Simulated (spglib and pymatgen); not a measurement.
```
CELL_PARAMETERS angstrom
      7.90340     0.00000     0.00000
     -3.95170     6.84455     0.00000
      0.00000     0.00000     3.33366
ATOMIC_POSITIONS crystal
  Hf 0.00000 0.73305 0.50000
  Hf 0.73305 0.00000 0.50000
  Hf 0.26695 0.26695 0.50000
  Hf 0.00000 0.39888 0.00000
  Hf 0.39888 0.00000 0.00000
  Hf 0.60112 0.60112 0.00000
  Al 0.33333 0.66667 0.50000
  Al 0.66667 0.33333 0.50000
  Pt 0.00000 0.00000 0.00000
```

Question: Compute the reciprocal basis b1, b2, b3 (a_i·b_j = 2π δ_ij).

Answer: rows in 1/Å:
```
0.7950  0.4590  0.0000
0.0000  0.9180  0.0000
0.0000  0.0000  1.8848
```

Zone volume 1.375 Å⁻³.

Question: How many irreducible k-points remain of a Γ-centred 4×4×8 mesh, with time reversal?

Answer: 20 of 128.

Question: Which high-symmetry points and path would a band plot use?

Answer: This is not unique; one that fits is the path of Hinuma et al. (seekpath, lattice type hP2): Γ–M, M–K, K–Γ, Γ–A, A–L, L–H, H–A, L–M, H–K.

```
point      k1      k2      k3
-----  ------  ------  ------
Γ      0.0000  0.0000  0.0000
M      0.5000  0.0000  0.0000
K      0.3333  0.3333  0.0000
A      0.0000  0.0000  0.5000
L      0.5000  0.0000  0.5000
H      0.3333  0.3333  0.5000
```

The structure is the DFT-relaxed one (GGA, GGA+U or r2SCAN) of Materials Project entry mp-1079155. By spglib and pymatgen, symprec 0.01 Å.
